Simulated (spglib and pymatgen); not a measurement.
**YbGa2Ni in Cmcm**

Space group Cmcm (No. 63); a = 4.094 Å, b = 9.551 Å, c = 6.955 Å, α = β = γ = 90.00°

| atom | site | symmetry | x | y | z |
|---|---|---|---|---|---|
| Yb | 4c | m2m | 0.0000 | 0.5670 | 0.2500 |
| Ga | 8f | m.. | 0.0000 | 0.1473 | 0.5541 |
| Ni | 4c | m2m | 0.0000 | 0.2880 | 0.2500 |

**Question.** Expand the sites to the full conventional cell.

**Answer.** 16 atoms, in fractional coordinates:

```
atom       x       y       z
----  ------  ------  ------
Yb    0.0000  0.4330  0.7500
Yb    0.0000  0.5670  0.2500
Yb    0.5000  0.0670  0.2500
Yb    0.5000  0.9330  0.7500
Ga    0.0000  0.1473  0.5541
Ga    0.0000  0.1473  0.9459
Ga    0.0000  0.8527  0.0541
Ga    0.0000  0.8527  0.4459
Ga    0.5000  0.3527  0.0541
Ga    0.5000  0.3527  0.4459
Ga    0.5000  0.6473  0.5541
Ga    0.5000  0.6473  0.9459
Ni    0.0000  0.2880  0.2500
Ni    0.0000  0.7120  0.7500
Ni    0.5000  0.2120  0.7500
Ni    0.5000  0.7880  0.2500
```

Structure: Materials Project mp-1078497, relaxed with DFT. Worked out with spglib and pymatgen to 0.01 Å.
